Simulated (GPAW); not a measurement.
Whose spectrum is this?

Method: GPAW, LDA, RPA, without spin-orbit coupling, line width 0.1 eV (Lorentzian); metals get a typed carrier damping. The response is along the first axis of the cell.

| E (eV) | Im ε |
| --- | --- |
| 0.00 | 0.00 |
| 0.25 | 0.02 |
| 0.50 | 0.03 |
| 0.75 | 0.05 |
| 1.00 | 0.08 |
| 1.25 | 0.10 |
| 1.50 | 0.14 |
| 1.75 | 0.20 |
| 2.00 | 0.29 |
| 2.25 | 0.49 |
| 2.50 | 0.96 |
| 2.75 | 2.45 |
| 3.00 | 5.13 |
| 3.25 | 9.54 |
| 3.50 | 12.94 |
| 3.75 | 13.66 |
| 4.00 | 13.73 |
| 4.25 | 13.46 |
| 4.50 | 10.72 |
| 4.75 | 7.62 |
| 5.00 | 6.42 |
| 5.25 | 4.69 |
| 5.50 | 3.40 |
| 5.75 | 2.38 |
| 6.00 | 2.30 |
| 6.25 | 1.59 |
| 6.50 | 1.53 |
| 6.75 | 1.35 |
| 7.00 | 1.44 |
| 7.25 | 2.18 |
| 7.50 | 2.97 |
| 7.75 | 3.22 |
| 8.00 | 2.53 |
| 8.25 | 2.18 |
| 8.50 | 2.06 |
| 8.75 | 2.08 |
| 9.00 | 1.95 |
| 9.25 | 1.82 |
| 9.50 | 1.66 |
| 9.75 | 1.67 |
| 10.00 | 1.56 |
| 10.25 | 1.58 |
| 10.50 | 1.48 |
| 10.75 | 1.40 |
| 11.00 | 1.40 |
| 11.25 | 1.44 |
| 11.50 | 1.51 |
| 11.75 | 1.60 |
| 12.00 | 1.69 |

Q: To which candidate does it belong?
A. PbI2 (P-3m1)
B. MgI2 (P-3m1)
C. CsPbCl3 (Pm-3m)
D. NaI (Fm-3m)

A: A. PbI2 (P-3m1): ε∞ = 6.62 along the first axis, strongest peak along the first axis at 3.86 eV. The others: CsPbCl3 (Pm-3m), ε∞ = 4.26 along the first axis, strongest peak along the first axis at 3.45 eV; NaI (Fm-3m), ε∞ = 3.19 along the first axis, strongest peak along the first axis at 5.94 eV; MgI2 (P-3m1), ε∞ = 4.38 along the first axis, strongest peak along the first axis at 5.97 eV.

Measured cost of this study's runs, whether or not they are used above (GPAW, LDA), on shared hosts:

| run | formula | atoms | k-mesh | cutoff | local-field cutoff | hardware | runs | wall time |
| --- | --- | --- | --- | --- | --- | --- | --- | --- |
| SCF | PbI2 | 3 | 6×6×4 | 500 eV | – | 1 thread of Arm Neoverse V2 | 1 | 14 s |
| states at fixed density | PbI2 | 3 | 12×12×6 | 500 eV | – | 1 thread of Arm Neoverse V2 | 1 | 12 min |
| dielectric function | PbI2 | 3 | 12×12×6 | 500 eV | 80 eV | 1 thread of Arm Neoverse V2 | 1 | 79 s |
| states at fixed density | PbI2 | 3 | 6×6×6 | 500 eV | – | 1 thread of Arm Neoverse V2 | 1 | 4.3 min |
| SCF | CsPbCl3 | 5 | 4×4×4 | 400 eV | – | 1 thread of Arm Neoverse V2 | 1 | 11 s |
| states at fixed density | CsPbCl3 | 5 | 6×6×6 | 400 eV | – | 1 thread of Arm Neoverse V2 | 1 | 2.9 min |
| dielectric function | CsPbCl3 | 5 | 6×6×6 | 400 eV | 50 eV | 1 thread of Arm Neoverse V2 | 1 | 23 s |
| SCF | NaI | 2 | 6×6×6 | 450 eV | – | 1 thread of Arm Neoverse V1 | 1 | 5.5 s |
| states at fixed density | NaI | 2 | 16×16×16 | 450 eV | – | 1 thread of Arm Neoverse V1 | 1 | 4.4 min |
| dielectric function | NaI | 2 | 16×16×16 | 450 eV | 50 eV | 1 thread of Arm Neoverse V1 | 1 | 30 s |
| states at fixed density | NaI | 2 | 8×8×8 | 450 eV | – | 1 thread of Arm Neoverse V1 | 1 | 53 s |
| SCF | MgI2 | 3 | 6×6×4 | 400 eV | – | 1 thread of Arm Neoverse V2 | 1 | 7.6 s |
| states at fixed density | MgI2 | 3 | 12×12×6 | 400 eV | – | 1 thread of Arm Neoverse V2 | 2 | 3.9 min each |
| dielectric function | MgI2 | 3 | 12×12×6 | 400 eV | 30 eV | 1 thread of Arm Neoverse V2 | 1 | 22 s |

Each time is that of one step. Some steps read the files of earlier runs, which need not all be listed here.
